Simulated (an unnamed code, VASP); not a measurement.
## NiTe2: VASP beside the unnamed code

One calculation is typed for both programs; each brings its own data sets and cutoff. How far apart do they land? The cell is taken from a series of VASP runs on this material, whose earlier steps may have relaxed, scaled or displaced it; both programs get it as it stands.

Program: the unnamed code. Level of theory: plane waves, with VASP 6.6.1 beside it; single point at PBEsol, DFT+U and band structure at PBEsol, DFT+U, spin-orbit coupling. Results are calculated unless marked as measured.

## Step 1: Starting point

The structure is trigonal, space group P-3m1 (No. 164). The conventional cell has a = 3.869 Å, b = 3.869 Å, c = 5.308 Å, α = 90.00°, β = 90.00°, γ = 120.00°. Ni has 6 Te at 2.60 Å nearest. Nearest to Te lie 3 Ni at 2.60 Å. Farther neighbours and most contacts between anions are not listed.

Coordinates:

```cif
data_structure
_symmetry_space_group_name_H-M 'P 1'
_symmetry_Int_Tables_number 1
_cell_length_a 7.7380
_cell_length_b 3.8690
_cell_length_c 6.5684
_cell_angle_alpha 72.872
_cell_angle_beta 53.912
_cell_angle_gamma 60.000
_cell_volume 137.62
loop_
_atom_site_label
_atom_site_type_symbol
_atom_site_fract_x
_atom_site_fract_y
_atom_site_fract_z
_atom_site_occupancy
Ni1 Ni 0.00000 0.00000 0.00000 1
Ni2 Ni 0.50000 0.00000 0.00000 1
Te3 Te 0.70833 0.66667 0.25000 1
Te4 Te 0.20833 0.66667 0.25000 1
Te5 Te 0.79167 0.33333 0.75000 1
Te6 Te 0.29167 0.33333 0.75000 1
```

## Step 2: VASP: single point, PBEsol, DFT+U

With cell and atoms fixed, the geometry can't cause a difference; cores, projectors, grids and the points listed under the comparison can.

Lines of VASP's logs that name or quote its potential files are left out.

File INCAR:

```
SYSTEM = NiTe2
PREC = Accurate
ENCUT = 400
EDIFF = 1E-06
NELM = 100
ISMEAR = 0
SIGMA = 0.05
LREAL = .FALSE.
ALGO = Normal
GGA = PS
NBANDS = 31
ISPIN = 2
MAGMOM = 1 -1 0 0 0 0
LDAU = .TRUE.
LDAUTYPE = 2
LDAUL = 2 -1
LDAUU = 5 0
LDAUJ = 0 0
LDAUPRINT = 1
LASPH = .TRUE.
LMAXMIX = 4
LORBIT = 11
LWAVE = .FALSE.
LCHARG = .FALSE.
KPAR = 8
ISIF = 2
```

File POSCAR:

```
NiTe2
1.0
    7.7380000000      0.0000000000      0.0000000000
    1.9345000000      3.3506522872      0.0000000000
    3.8690000000      0.0000000000      5.3080000000
Ni Te
2 4
Direct
    0.0000000000      0.0000000000      0.0000000000
    0.5000000000      0.0000000000      0.0000000000
    0.7083333333      0.6666666667      0.2500000000
    0.2083333333      0.6666666667      0.2500000000
    0.7916666667      0.3333333333      0.7500000000
    0.2916666667      0.3333333333      0.7500000000
```

File KPOINTS:

```
Automatic mesh
0
Gamma
7 7 7
0 0 0
```

PAW data sets: Ni and Te (PBE family, release 64).

On the command line:

```
$ mpirun -np 8 vasp_std
```

Numbers of over 12 decimals in the logs are rounded to 6 here.

Log:

```text
[banner, memory and clock lines left out]
running    8 mpi-ranks, on    1 nodes
 distrk:  each k-point on    1 cores,    8 groups
 distr:  one band on    1 cores,    1 groups

 POSCAR found type information on POSCAR NiTe
 POSCAR found :  2 types and       6 ions
|                                                                             |
|           W    W    AA    RRRRR   N    N  II  N    N   GGGG   !!!           |
|           W    W   A  A   R    R  NN   N  II  NN   N  G    G  !!!           |
|           W    W  A    A  R    R  N N  N  II  N N  N  G       !!!           |
|           W WW W  AAAAAA  RRRRR   N  N N  II  N  N N  G  GGG   !            |
|           WW  WW  A    A  R   R   N   NN  II  N   NN  G    G                |
|           W    W  A    A  R    R  N    N  II  N    N   GGGG   !!!           |
|                                                                             |
|     For optimal performance we recommend to set                             |
|       NCORE = 2 up to number-of-cores-per-socket                            |
|     NCORE specifies how many cores store one orbital (NPAR=cpu/NCORE).      |
|     This setting can greatly improve the performance of VASP for DFT.       |
|     The default, NCORE=1 might be grossly inefficient on modern             |
|     multi-core architectures or massively parallel machines. Do your        |
|     Unfortunately you need to use the default for GW and RPA                |
|     calculations (for HF NCORE is supported but not extensively tested      |
|     yet).                                                                   |
|                                                                             |

|                                                                             |
|               ----> ADVICE to this user running VASP <----                  |
|                                                                             |
|     You enforced a specific xc type in the INCAR file but a different       |
|     [... a line on the potential file left out ...]
|     I HOPE YOU KNOW WHAT YOU ARE DOING!                                     |
|                                                                             |

 LDA part: xc-table for (Slater+PW92), standard interpolation
 POSCAR, INCAR and KPOINTS ok, starting setup
 FFT: planning ... GRIDC
 FFT: planning ... GRID_SOFT
 FFT: planning ... GRID
 WAVECAR not read
 entering main loop
       N       E                     dE             d eps       ncg     rms          rms(c)
DAV:   1     0.252136802994E+03    0.25214E+03   -0.15073E+04 12400   0.108E+03
DAV:   2    -0.983382181807E+00   -0.25312E+03   -0.24287E+03 13317   0.260E+02
DAV:   3    -0.215657987599E+02   -0.20582E+02   -0.20073E+02 14785   0.898E+01
DAV:   4    -0.221412997391E+02   -0.57550E+00   -0.57412E+00 14857   0.149E+01
DAV:   5    -0.221591313052E+02   -0.17832E-01   -0.17830E-01 16476   0.275E+00    0.163E+01
DAV:   6    -0.230312921006E+02   -0.87216E+00   -0.10722E+01 13590   0.538E+01    0.130E+01
DAV:   7    -0.219834389409E+02    0.10479E+01   -0.58161E+00 14574   0.502E+01    0.693E+00
DAV:   8    -0.219329885942E+02    0.50450E-01   -0.10786E+00 17087   0.121E+01    0.230E+00
DAV:   9    -0.219492165609E+02   -0.16228E-01   -0.10660E-01 16206   0.360E+00    0.159E+00
DAV:  10    -0.219511808192E+02   -0.19643E-02   -0.15195E-02 18538   0.119E+00    0.793E-01
DAV:  11    -0.219518398579E+02   -0.65904E-03   -0.69072E-03 17589   0.819E-01    0.179E-01
DAV:  12    -0.219519271602E+02   -0.87302E-04   -0.20396E-03 17401   0.401E-01    0.104E-01
DAV:  13    -0.219519835361E+02   -0.56376E-04   -0.22657E-04 16124   0.135E-01    0.686E-02
DAV:  14    -0.219520414473E+02   -0.57911E-04   -0.18551E-04 20496   0.183E-01    0.299E-02
[...]
DAV:  25    -0.219522176509E+02    0.16137E-04   -0.45118E-04 20490   0.320E-01    0.127E-02
DAV:  26    -0.219522348958E+02   -0.17245E-04   -0.13243E-03 21095   0.530E-01    0.105E-02
DAV:  27    -0.219522460874E+02   -0.11192E-04   -0.46217E-05 13044   0.335E-02    0.791E-03
DAV:  28    -0.219522462363E+02   -0.14897E-06   -0.75063E-04 21419   0.393E-01    0.989E-03
DAV:  29    -0.219522553679E+02   -0.91316E-05   -0.81674E-05 18946   0.120E-01    0.640E-03
DAV:  30    -0.219522527064E+02    0.26615E-05   -0.69404E-04 21173   0.382E-01    0.948E-03
DAV:  31    -0.219522628965E+02   -0.10190E-04   -0.58517E-05 13114   0.516E-02    0.536E-03
DAV:  32    -0.219522628962E+02    0.31696E-09   -0.44074E-07  7355   0.747E-03
   1 F= -.21952263E+02 E0= -.21949789E+02  d E =-.494700E-02  mag=    -0.0000
```

From OUTCAR (step 2):

```text
ion  position               nearest neighbor table
   1  0.000  0.000  0.000-   4 2.60   5 2.60   3 2.60   6 2.60   6 2.60   3 2.60
   2  0.500  0.000  0.000-   3 2.60   6 2.60   4 2.60   5 2.60   4 2.60   5 2.60
   3  0.708  0.667  0.250-   2 2.60   1 2.60   1 2.60   5 3.47   6 3.47   5 3.47   6 3.47   5 3.47
                             6 3.47
   4  0.208  0.667  0.250-   1 2.60   2 2.60   2 2.60   6 3.47   5 3.47   6 3.47   5 3.47   6 3.47
                             5 3.47
   5  0.792  0.333  0.750-   1 2.60   2 2.60   2 2.60   3 3.47   4 3.47   3 3.47   4 3.47   3 3.47
                             4 3.47
   6  0.292  0.333  0.750-   2 2.60   1 2.60   1 2.60   4 3.47   3 3.47   4 3.47   3 3.47   4 3.47
                             3 3.47

  LATTYP: Found a body centered orthorhombic cell.
 ALAT       =     3.8690000000
 B/A-ratio  =     1.7320508076
 C/A-ratio  =     2.7438614629

 Subroutine GETGRP returns: Found  4 space group operations
 (whereof  4 operations were pure point group operations)

The static configuration has the point symmetry C_2h.

 Found    100 irreducible k-points:

   k-points           NKPTS =    100   k-points in BZ     NKDIM =    100   number of bands    NBANDS=     31

   dimension x,y,z NGX =    50 NGY =   28 NGZ =   48
   dimension x,y,z NGXF=   100 NGYF=   56 NGZF=   96

   ENCUT  =  400.0 eV  29.40 Ry    5.42 a.u.  12.62  6.31 10.71*2*pi/ulx,y,z

   NELECT =      44.0000    total number of electrons

 k-points in reciprocal lattice and weights: Automatic mesh
   0.00000000  0.00000000  0.00000000       0.003
   0.14285714  0.00000000  0.00000000       0.006
   0.14285714  0.00000000  0.14285714       0.006
   0.28571429  0.00000000 -0.00000000       0.006
   0.28571429  0.00000000  0.28571429       0.006
   0.42857143  0.00000000  0.00000000       0.006
   0.42857143  0.00000000  0.42857143       0.006
   0.00000000  0.14285714  0.00000000       0.012
   0.14285714  0.14285714  0.00000000       0.012
[...]
o =  0.9334  v = -0.4042 -0.5097  0.0000 -0.2943 -0.7001  0.0000  0.0000  0.0000  0.0000  0.0000      0.0000  0.0000  0.0000  0.0000  0.0000  0.0000  0.0000  0.0000  0.0000  0.0000
  o =  0.9337  v =  0.0000  0.0000  0.0000  0.0000  0.0000 -0.4034 -0.5116  0.0000 -0.2954 -0.6987      0.0000  0.0000  0.0000  0.0000  0.0000  0.0000  0.0000  0.0000  0.0000  0.0000

 average (electrostatic) potential at core
       1 -82.3865       2 -82.3865       3 -86.9433       4 -86.9433       5 -86.9433
       6 -86.9433

 E-fermi :   7.7022

 spin component 1
 k-point     1 :       0.0000    0.0000    0.0000
  band No.  band energies     occupation
    ...
     15       4.9792      1.00000
     16       5.1904      1.00000
     17       5.2928      1.00000
     18       5.8705      1.00000
     19       7.4004      1.00000
     20       8.0795      0.00000
     21       8.1459      0.00000
     22       8.1460      0.00000
     23       8.5860      0.00000
     24       8.5872      0.00000
    ...

 k-point     2 :       0.1429    0.0000    0.0000
  band No.  band energies     occupation
    ...
     17       5.2866      1.00000
     18       5.9116      1.00000
     19       7.0745      1.00000
     20       7.6178      0.99157
     21       7.6206      0.98952
     22       8.2255      0.00000
     23       8.3675      0.00000
     24       8.9500      0.00000
     25       9.0811      0.00000
     26       9.8942      0.00000
    ...

 k-point     3 :       0.1429    0.0000    0.1429
  band No.  band energies     occupation
    ...
     16       5.2510      1.00000
     17       5.2852      1.00000
     18       6.0071      1.00000
     19       7.3510      1.00000
     20       7.4907      1.00000
     21       7.8895      0.00000
     22       8.1419      0.00000
     23       8.5570      0.00000
     24       8.7337      0.00000
     25       8.7401      0.00000
    ...

 k-point     4 :       0.2857    0.0000   -0.0000
  band No.  band energies     occupation
    ...
     18       6.0222      1.00000
     19       6.3922      1.00000
     20       6.7050      1.00000
     21       7.0096      1.00000
     22       7.5611      0.99997
     23       8.6097      0.00000
     24       9.2241      0.00000
     25       9.5057      0.00000
     26       9.6935      0.00000
     27      12.1006      0.00000
    ...

 k-point     5 :       0.2857    0.0000    0.2857
  band No.  band energies     occupation
    ...
     17       5.6080      1.00000
     18       6.3069      1.00000
     19       6.3217      1.00000
     20       7.4716      1.00000
     21       7.5259      1.00000
     22       8.1523      0.00000
     23       8.3164      0.00000
     24       8.4347      0.00000
     25       8.8483      0.00000
     26       9.3382      0.00000
    ...

 k-point     6 :       0.4286    0.0000    0.0000
  band No.  band energies     occupation
    ...
     18       5.8347      1.00000
     19       5.8924      1.00000
     20       6.2141      1.00000
     21       6.5332      1.00000
     22       6.5597      1.00000
     23       9.0984      0.00000
     24       9.4198      0.00000
     25       9.4864      0.00000
     26       9.5538      0.00000
     27      12.3373      0.00000
    ...

  Total       -4.7922064     -4.8058276     -4.7096522     -0.0117963      0.0602783     -0.1044054
  in kB      -55.7900944    -55.9486697    -54.8290118     -0.1373303      0.7017508     -1.2154711
  external PRESSURE =     -55.5225920 kB  Pullay stress =       0.0000000 kB

  energy-cutoff  :      400.00
  volume of cell :      137.62
      direct lattice vectors                 reciprocal lattice vectors
     7.738000000  0.000000000  0.000000000     0.129232360 -0.074612338 -0.094197438
     1.934500000  3.350652287  0.000000000     0.000000000  0.298449351  0.000000000
     3.869000000  0.000000000  5.308000000     0.000000000  0.000000000  0.188394876

 POSITION                                       TOTAL-FORCE (eV/Angst)
 -----------------------------------------------------------------------------------
      0.00000      0.00000      0.00000        -0.000000     -0.000000     -0.000000
      3.86900      0.00000      0.00000        -0.000000     -0.000000     -0.000000
      7.73800      2.23377      1.32700        -0.021928      0.012660     -0.439369
      3.86900      2.23377      1.32700        -0.021928      0.012660     -0.439369
      9.67250      1.11688      3.98100         0.021928     -0.012660      0.439369
      5.80350      1.11688      3.98100         0.021928     -0.012660      0.439369
 -----------------------------------------------------------------------------------
    total drift:                               -0.000000     -0.000000     -0.000000

  FREE ENERGIE OF THE ION-ELECTRON SYSTEM (eV)
  ---------------------------------------------------
  free  energy   TOTEN  =       -21.9522628962 eV

  energy  without entropy=      -21.9473158969  energy(sigma->0) =      -21.94978940

 total charge
# of ion       s       p       d       tot
------------------------------------------
    1        0.410   0.456   8.620   9.486
    2        0.410   0.456   8.620   9.486
    3        1.405   1.838   0.055   3.298
    4        1.405   1.838   0.055   3.298
    5        1.405   1.838   0.055   3.298
    6        1.405   1.838   0.055   3.298
--------------------------------------------------
tot          6.440   8.263  17.461  32.164

 magnetization (x)
# of ion       s       p       d       tot
------------------------------------------
    1        0.000  -0.000   0.014   0.014
    2       -0.000   0.000  -0.014  -0.014
    3        0.000  -0.001   0.000  -0.001
    4       -0.000   0.001  -0.000   0.001
    5       -0.000   0.001  -0.000   0.001
    6        0.000  -0.001   0.000  -0.001
--------------------------------------------------
tot          0.000   0.000   0.000   0.000

[... 1 further part left out ...]
```

The moments of VASP's start collapse, so its state is non-magnetic. A U on the itinerant d states of such a compound is hard to justify; it moves the bands at the Fermi level. At this level the cell is under a tension of 5.6 GPa, so at these settings it is away from equilibrium.

(Continued in part 2 of 3.)

[Lines on the potential files, build, host, timing and source positions are cut from VASP's logs without a mark.]

[Logs are printed without paths, hosts, clocks, repeated set-up lines and the standing remarks that a program may print on its own settings, such as how far it seeks lower states.]

[Hosts, paths, dates, database ids (printed as entryN), source tags and the programs' standing remarks are cut or masked in the printed files.]
